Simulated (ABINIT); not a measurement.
An input for ABINIT 10.8.3 (SrTiO3 (Tausonite)):

```
acell 3*1.0 Angstrom
rprim 
  3.905280000000 0.000000000000 0.000000000000
  0.000000000000 3.905280000000 0.000000000000
  0.000000000000 0.000000000000 3.905280000000
ntypat 3
znucl 38 22 8
natom 5
typat 1 2 3 3 3
xred 
  0.500000000000 0.500000000000 0.500000000000
  0.000000000000 0.000000000000 0.000000000000
  0.500000000000 0.000000000000 0.000000000000
  0.000000000000 0.500000000000 0.000000000000
  0.000000000000 0.000000000000 0.500000000000
pp_dirpath "pseudos"
pseudos "Sr.upf, Ti.upf, O.upf"
ecut 38
ngkpt 4 4 4
nshiftk 1
shiftk 0 0 0
kptopt 1
chksymbreak 0
irdden 1
istwfk *1
nband 138
prtvol 0
optdriver 6
gwr_task "HDIAGO"
paral_kgb 0
occopt 1
indata_prefix "in"
outdata_prefix "out"
tmpdata_prefix "tmp"
```

```sh
OMP_NUM_THREADS=1 mpirun -n 4 abinit run.abi > log
```

**Question.** Estimate wall time and host memory on 4 MPI ranks of Arm Neoverse V2, shared host.

It took 2.6 min; on shared hardware allow 77 s to 5.2 min. Peak host memory was 4.6 GiB.

[Paths, hosts, dates, memory and timing lines, banners, echoed tables and standing remarks are left out of the program output.]

[Logs are printed without paths, hosts, clocks, repeated set-up lines and the standing remarks that a program may print on its own settings, such as how far it seeks lower states.]

[Runs of the session that timed out or met a known fault of the program may be left out.]

[Hosts, paths, dates, database ids (printed as entryN), source tags and the programs' standing remarks are cut or masked in the printed files.]

[G0W0 gaps are taken among the corrected bands and points alone; a level outside them can change the order at an edge.]

[Where the unnamed code stands beside ABINIT at settings called matched, ABINIT's density can come from a denser mesh and the files from another edition; pairs whose starting gaps differed by over 0.03 eV were left out, so agreement reads better than it is.]
